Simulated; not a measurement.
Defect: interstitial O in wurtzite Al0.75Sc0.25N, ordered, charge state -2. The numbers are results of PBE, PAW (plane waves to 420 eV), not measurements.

Settings: 96 host sites, the relaxed PBE lattice, the Γ point alone, smearing 0.01 eV, spin-restricted, no image-charge correction. Static, classical nuclei. The host is a small ordered model of a random alloy. The charge state is imposed; whether it is stable for some Fermi level was not computed. Sites that were not tried may lie lower.

Barriers: single points on a 2×2×2 k-point mesh shifted by half a step at the bands' geometries (they differ from the bands' own by up to 0.10 eV, and are uncertain by about as much).

The step: a concerted move, in which O travels most; the atom moves 2.47 Å along (0.27, -0.43, -0.27) of the unit cell; at the end the O atom holds a host N site and a host atom stands off its site; the moving atom starts with neighbours Al at 1.86; N at 2.35; 2 Sc at 1.96 Å and ends with Al at 1.72, Al at 1.89; Sc at 2.19 Å.

Task: What is the computed migration barrier of this step (PBE, PAW)?

Result: 1.64 eV forward and 0.86 eV backward. At the saddle the moving atom has neighbours Al at 1.73; Sc at 1.99, Sc at 2.25 Å. The saddle point's order was not checked.
